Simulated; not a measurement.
## P on Cu(111): change of the work function

How does P on the fcc site change the work function of Cu(111) as the layer fills?

Calculated with an electronic-structure code; plane-wave DFT, PBE, built-in PAW.

## 1. The structure

The cell holds 4 atoms: 4 Cu. Cell: a = 2.553 Å, b = 2.553 Å, c = 24.253 Å, α = 90.0°, β = 90.0°, γ = 60.0°. Vacuum lies along c.

## 2. The clean slab

The bare slab comes first, as the zero from which every change is counted. The two lowest layers are held at bulk places and the upper ones relax. The dipole correction removes the false field that a one-sided slab makes across the periodic vacuum, so each face gets a flat vacuum level of its own.

The input, input.yaml:

```yaml
crystal:
  lattice:
    - [2.5526554801, 0.0, 0.0]
    - [1.27632774, 2.2106644929, 0.0]
    - [0.0, 0.0, 24.2527034153]
  atoms:
    - { symbol: Cu, position: [0.0, 0.0, 0.3710926508] }
    - { symbol: Cu, position: [0.3333333333, 0.3333333333, 0.4570308836] }
    - { symbol: Cu, position: [0.6666666667, 0.6666666667, 0.5429691164] }
    - { symbol: Cu, position: [0.0, 0.0, 0.6289073492] }
kpoints:
  mp_grid: { grid: [12, 12, 1] }
hamiltonian:
  xc: pbe
scf:
  occupations: { method: fermi_dirac, width: 0.1 }
  convergence: { dr2_threshold: 1.0e-08 }
efield:
  axis: 3
  dipole_correction: true
  ramp_position: 0.97
  ramp_width: 0.06
relax:
  f_tol: 0.02
  max_steps: 60
  constraints: [{ sites: [0, 1] }]
output:
  write_potential: true
  write_density: true
  volumetric_format: npy
```

Launch:

```console
$ dft run input.yaml --threads 4 --pin off --max-ram 16384MiB --backend cpu --events-out ev --progress --plain --runs-dir out
```

Numbers of over 12 decimals in the logs are rounded to 6 here.

What it wrote:

```text
Engine: dft, aarch64-unknown-linux-gnu
Pseudopotentials: kind: paw
Pseudopotential: Cu, paw, valence charge 19, recommended cutoff 420 eV (normal), Cu.paw
Functional definition: PBE
  parameter kappa = 0.804
  parameter beta = 0.066725
  exchange = pbe_x(kappa = kappa, mu = beta*pi^2/3)
  correlation = pbe_c(beta = beta)
Crystal: 4 atoms, lattice volume = 136.860 Å³
Basis set: ecut = 420 eV, 2739 PW (Γ), exchange–correlation on 36×36×360 points (8 copies of the dense FFT grid, shifted against one another)
Bands: 46, of which v1, the nominal top of the filled ones, is band 38 counted from 1 (37 counted from 0)
Symmetry: 6 space group operations
k-points: 19 of 144 (time reversal used)
Non-local potential: Cu, projectors of the file, l = 0: 3, l = 1: 2, l = 2: 3, l = 3: 1
PAW form: soft (Blöchl's): semilocal exchange-correlation on the pseudo side does not see the compensation charge
PAW one-centre angular grid: Cu, 590 points (default); XC on 64 Gauss nodes
Initial density: superposition of atomic densities (neutral atoms: chi_scale 0, normalization atom), corrected by the library's trained network
Initial wavefunctions: pseudopotential atomic-orbital guess
Functional: x = pbe(κ = 0.804, μ = 0.219515), c = pbe(β = 0.066725)
SCF iter   1: F=—  HF=-26499.782585 eV  |F-HF|=—  |Δ(HF+E_count)|=         —  Δρ=1.47e-3  dr2=6.66e-3  ethr=1.77e-3  p=0.000 e·Å  D=5.28e-14 V/Å  ΔV_dip=-0.00 eV  dr2_dipole=2.85e-8  V_vac-E_F(+/−)=4.73/4.73 eV  ⟨swp⟩=8.5  Hψ=3842  notcnv=0  defer=14
efield: sawtooth ramp at fractional position 0.9700 (set: `efield.ramp_position`, or a place that a band, a saddle search or an elastic batch's reference lends), width 0.0600; the density the first Hamiltonian is built on has a dipole p = 0.000 e·Å; the dipole correction subtracts the counter field D = 5.28e-14 V/Å, which shifts the + side's vacuum level by -0.00 eV against the − side's; the planar-averaged density in the ramp window peaks in size at 4.1e-5 e/Å³
preconditioner: auto → LDOS  [insulator: Δε(μ)=0.354 eV  Ē_g=8.430 eV  σ=0.100 eV  W_gap=0.62  n_scr=18 (ndim 8)  ℏωp=21.1 eV  f_vac=0.614  D(μ)=1.13/eV (n_scr^D=8)  ε∞_Penn≈7.2  β→1.0]
SCF iter   2: F=—  HF=-26499.789730 eV  |F-HF|=—  |Δ(HF+E_count)|=   7.15e-3  Δρ=2.64e-3  dr2=1.12e-2  ethr=8.77e-6  p=0.000 e·Å  D=7.48e-6 V/Å  ΔV_dip=-0.00 eV  dr2_dipole=6.78e-8  V_vac-E_F(+/−)=4.82/4.82 eV  ⟨swp⟩=2.9  Hψ=2151  notcnv=0  defer=27
SCF iter   3: F=—  HF=-26499.788157 eV  |F-HF|=—  |Δ(HF+E_count)|=   1.57e-3  Δρ=2.15e-3  dr2=3.58e-3  ethr=8.77e-6  p=-0.000 e·Å  D=-6.60e-6 V/Å  ΔV_dip=0.00 eV  dr2_dipole=3.87e-9  V_vac-E_F(+/−)=4.78/4.78 eV  ⟨swp⟩=2.0  Hψ=1532  notcnv=0  defer=27
SCF iter   4: F=—  HF=-26499.787332 eV  |F-HF|=—  |Δ(HF+E_count)|=   8.24e-4  Δρ=2.43e-4  dr2=1.31e-4  ethr=4.72e-6  p=-0.000 e·Å  D=-1.36e-6 V/Å  ΔV_dip=0.00 eV  dr2_dipole=1.44e-9  V_vac-E_F(+/−)=4.77/4.77 eV  ⟨swp⟩=2.0  Hψ=1282  notcnv=0  defer=27
SCF iter   5: F=—  HF=-26499.787315 eV  |F-HF|=—  |Δ(HF+E_count)|=   1.71e-5  Δρ=1.75e-4  dr2=3.18e-5  ethr=1.73e-7  p=-0.000 e·Å  D=-7.63e-8 V/Å  ΔV_dip=0.00 eV  dr2_dipole=4.91e-13  V_vac-E_F(+/−)=4.78/4.78 eV  ⟨swp⟩=2.1  Hψ=1339  notcnv=0  defer=27
SCF iter   6: F=—  HF=-26499.787332 eV  |F-HF|=—  |Δ(HF+E_count)|=   1.71e-5  Δρ=1.60e-4  dr2=2.49e-5  ethr=4.18e-8  p=0.000 e·Å  D=1.03e-7 V/Å  ΔV_dip=-0.00 eV  dr2_dipole=2.58e-12  V_vac-E_F(+/−)=4.78/4.78 eV  ⟨swp⟩=2.3  Hψ=1426  notcnv=0  defer=27
SCF iter   7: F=—  HF=-26499.787333 eV  |F-HF|=—  |Δ(HF+E_count)|=   5.61e-7  Δρ=5.82e-5  dr2=3.29e-6  ethr=3.27e-8  p=0.000 e·Å  D=6.31e-8 V/Å  ΔV_dip=-0.00 eV  dr2_dipole=1.99e-12  V_vac-E_F(+/−)=4.78/4.78 eV  ⟨swp⟩=2.3  Hψ=1131  notcnv=0  defer=27
SCF iter   8: F=—  HF=-26499.787328 eV  |F-HF|=—  |Δ(HF+E_count)|=   4.62e-6  Δρ=1.25e-5  dr2=1.97e-7  ethr=4.33e-9  p=-0.000 e·Å  D=-1.65e-8 V/Å  ΔV_dip=0.00 eV  dr2_dipole=1.97e-13  V_vac-E_F(+/−)=4.78/4.78 eV  ⟨swp⟩=2.1  Hψ=1227  notcnv=0  defer=27
SCF iter   9: F=-26499.787329 eV  HF=-26499.787329 eV  |F-HF|=4.40e-9  |Δ(HF+E_count)|=   1.91e-7  Δρ=2.14e-6  dr2=4.91e-9  ethr=1.32e-11  p=0.000 e·Å  D=1.41e-7 V/Å  ΔV_dip=-0.00 eV  dr2_dipole=3.27e-12  V_vac-E_F(+/−)=4.79/4.79 eV  ⟨swp⟩=8.3  Hψ=6785  notcnv=0
SCF 1 converged in 9 iterations: F = -26499.787329 eV  dr2 = 4.91e-9
  greatest PAW one-centre occupation: 1.000 electrons in one spin orbital (limit 2), on the Cu atom at site 3 (counted from 0), in its partial waves of l = 0
relax step   1: F+E_penalty+E_count = -26499.78732861 eV  Δ(F+E_penalty+E_count) = +0.000e0 eV  max|allowed force component| = 1.263e-2 eV/Å  Δτ_max = 0.0000 Å  (9 SCF iters, accepted)
NSCF: frozen V_eff on 19 k-points
the band table was solved once a step of the walk had ended and its energy, with any forces and stress, was formed, with the checks that follow a solve (4566 applications of the Hamiltonian). They found nothing against the state; the energy, forces and stress were not computed again (output.eigenvalues in the input reference)
WARN: The input density's exchange-correlation potential varies sharply where the density is thin. Do not read a vacuum level from v_tot or v_xc, or from such a field of the output density. On a cell that repeats whose density bears no net charge and no dipole along the vacuum's axis use v_es (v_loc + v_h of the components); under efield.dipole_correction with no amplitude use v_es + v_field, which holds any external [...]
SCF converged after 9 iterations
Free energy (F): -26499.787329 eV
Harris-Foulkes:  -26499.787329 eV  (|F-HF|=4.40e-9)
Internal energy: -26499.748950 eV  (E = F + TS)
E sigma→0 (E₀):  -26499.768139 eV
Entropy (-TS):   -0.038378 eV (-9.595 meV/atom)
Fermi energy:    2.702448 eV
Dipole field:    D = -0.000003 V/Å  (p = -0.000002 e·Å, saw-weighted, corrected)
Work function:   Φ+ = 4.7859 eV   Φ− = 4.7858 eV
Levels:          The Fermi level and band energies are counted from a zero that moves with the ramp; work functions are not
--- Per-component energies (eV) ---
  E_band       = -2495.104472
  E_kinetic    = 1198.592197
  E_local      = -181627.940557  (includes V_loc(G=0)·N_el)
  E_nonlocal   = 1563.718188
  E_hartree    = 89322.477451
  E_xc         = -355.976174
  E_vxc        = -459.154348  (∫ρ·V_xc dr)
  E_paw        = -6655.772125  (= ΣΔE_a)
  E_vpaw       = -1815.295425  (= ΣTr[D̂ρ^β])
  E_aug_tail   = 0.001085  (compensation charges beyond the density's cutoff)
  E_efield     = 0.000000  (sawtooth field / dipole correction)
  E_vefield    = 0.000000  (∫n·V_field dr)
  E_ewald      = 70055.150985
  E_smearing   = -0.038378  (= −TS)
  E_closure    = -0.000000  (closes the sum)
  Σ components = -26499.787329   (vs F -26499.787329, Δ=0.00e0)
--- Forces (eV/Å), atoms counted from 1 ---
  atom   1  Cu     0.00000000     0.00000000     0.01262860
  atom   2  Cu     0.00000000     0.00000000     0.00864278
  atom   3  Cu    -0.00000000     0.00000000    -0.00864300
  atom   4  Cu    -0.00000000    -0.00000000    -0.01263042
  max |Σ_I F_I| component: 2.04e-6 eV/Å
--- Band table (eV; the first three rows and the last of 19) ---
  k-point 0: bands = [... 34 lower, 0.7015, 0.9883, 0.9883, 1.1278, 1.1278, 1.4792, 2.4508, 6.9317, ... 4 higher]
  k-point 1: bands = [... 34 lower, 0.7069, 0.7722, 0.9591, 0.9858, 1.1309, 1.9111, 3.0010, 7.1104, ... 4 higher]
  k-point 2: bands = [... 34 lower, 0.6428, 0.7099, 0.9780, 1.1384, 1.2113, 2.6414, 4.1277, 7.6456, ... 4 higher]
  k-point 18: bands = [... 34 lower, 1.0442, 1.0505, 6.1270, 6.3749, 6.3749, 7.1516, 7.1516, 7.9011, ... 4 higher]
--- Relaxed structure (1 steps of the walk, 1 accepted, 0 SCFs on fresh bases) ---
  F+E_penalty+E_count = -26499.78732861 eV   max|allowed force component| = 1.263e-2 eV/Å
  atoms:
    - { symbol: Cu, position: [0.0, 0.0, 0.3710926508] }
    - { symbol: Cu, position: [0.333333, 0.333333, 0.4570308836] }
    - { symbol: Cu, position: [0.666667, 0.666667, 0.5429691164] }
    - { symbol: Cu, position: [0.0, 0.0, 0.6289073492] }
```

Run time: 4.5 s. Hardware: 4 threads of Arm Neoverse V1, shared host; peak memory 0.47 GiB.

Hardly anything moved in the relaxation; the energy changed by under 0.2 meV an atom.

Numbers from this step:

```yaml
energy_at_zero_smearing: -26499.7681 eV
work_function_upper_face: 4.786 eV
dipole_along_the_normal: -2.12e-6 e·Å
```

Running mean over 2.084 Å of the planar mean; the ramp of the sawtooth is left out. Electron's electrostatic potential energy less the Fermi level against z:

```tsv
z (Å)	electron's electrostatic potential energy less the Fermi level (eV)
3.0	4.79
3.5	4.79
4.0	4.79
4.5	4.78
5.0	4.78
5.5	4.77
6.0	4.73
6.5	4.60
7.0	4.11
7.5	2.00
8.0	-2.75
8.5	-7.12
9.0	-8.54
9.5	-8.74
10.0	-8.78
10.5	-8.81
11.0	-8.83
11.5	-8.82
12.0	-8.81
12.5	-8.81
13.0	-8.82
13.5	-8.82
14.0	-8.79
14.5	-8.76
15.0	-8.69
15.5	-8.16
16.0	-5.25
16.5	-0.203
17.0	3.41
17.5	4.43
18.0	4.68
18.5	4.76
19.0	4.78
19.5	4.78
20.0	4.79
20.5	4.79
21.0	4.79
```

The work function of the upper face is 4.79 eV.

[end of part 1 of 4]

[Logs are printed without paths, hosts, clocks, repeated set-up lines and the standing remarks that a program may print on its own settings, such as how far it seeks lower states.]

[Hosts, paths, dates, database ids (printed as entryN), source tags and the programs' standing remarks are cut or masked in the printed files.]

[Maps of the electrostatic potential energy from the program leave out the sawtooth potential of an applied field or a dipole correction, so their vacuum need not be flat; planar profiles and work functions include it.]
